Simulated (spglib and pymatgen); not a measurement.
A powder of Ce₂ZnBi₄ is tetragonal.

Simulated powder pattern, Cu Kα, λ = 1.54184 Å (kinematic, ideal powder, no thermal factors, no anomalous dispersion; the 18 strongest lines at most, above 1 %, up to 2θ = 90°):

```csv
2θ (°),I/Imax (%)
26.34,27
26.63,32
28.96,57
32.90,100
33.15,15
39.33,51
45.73,13
47.96,11
48.14,27
49.56,17
52.36,8.3
53.70,7.5
56.84,18
63.84,12
65.03,16
65.05,12
67.26,26
75.82,6.2
```

Task: Index the lines and give the lattice centring and cell parameters.

Result: Centring P, a = b = 4.581 Å, c = 10.041 Å, α = β = γ = 90.00°. Lines: 26.34° (102), 26.63° (003), 28.96° (111), 32.90° (112), 33.15° (103), 39.33° (200), 45.73° (114), 47.96° (212), 48.14° (203), 49.56° (105), 52.36° (213), 53.70° (115), 56.84° (220), 63.84° (223), 65.03° (215), 65.05° (311), 67.26° (312), 75.82° (314). The structure behind the pattern has space group P-4m2 (No. 115); the lines alone need not fix it.

Structure: Materials Project mp-1226818, relaxed with DFT. By spglib and pymatgen, symprec 0.01 Å.
